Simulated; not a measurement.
Input file for the program: R-wB97X-V/def2-TZVPPD on CH4O (SMILES CO) with ghost functions, monomers drawn apart or pushed together. Files ending in .json are basis or fitting sets from the Basis Set Exchange.

Input for the program:
```yaml
crystal:
  periodic: [false, false, false]
  atoms:
    - {symbol: C, position_ang: [-0.58173787, 0.24636918, -0.50816241]}
    - {symbol: O, position_ang: [-0.49174612, -1.04741709, 0.07153543]}
    - {symbol: H, position_ang: [-0.55973876, 1.03851800, 0.24852788]}
    - {symbol: H, position_ang: [-1.53677625, 0.29443809, -1.02943758]}
    - {symbol: H, position_ang: [0.21909910, 0.42870512, -1.23286835]}
    - {symbol: H, position_ang: [0.32389587, -1.09707028, 0.58252401]}
basis:
  gaussian:
    orbitals: def2-TZVPPD.json
    ghost_atoms:
      - {symbol: As, position_ang: [0.21342494, -0.39011753, 4.40452480]}
      - {symbol: H, position_ang: [0.43831179, 0.01900231, 5.85591963]}
      - {symbol: H, position_ang: [-0.71849183, -1.52934351, 4.78902245]}
      - {symbol: H, position_ang: [-0.93812175, 0.58909293, 4.22809117]}
hamiltonian:
  xc: {name: wB97X-V}
scf: {lower_state_search: off}
```

The head of its log:

```
WARN dft: RAYON_NUM_THREADS=1 ignored (pool sized by the plan → 1); use --threads N
Functional definition: wB97X-V
these checks for a lower state are left out or cut short: stability, starts, cluster_reference, orbital_swaps, neighbouring_geometries, increment
integrals: 0.20 GiB planned
1149 factors; their error is unknown
integrals: 0.23 GiB planned
341 factors; integrals over basis functions are off by at most 3.8e-5 eV
mean field: 1.48 GiB planned
mean field evaluation 1: about -3146.5591 eV, gradient 3.9e1 eV
mean field evaluation 2: about -3146.7865 eV, gradient 4.0e1 eV
```

Question: What total energy does the run end on?

Answer: -115.7343 hartree.
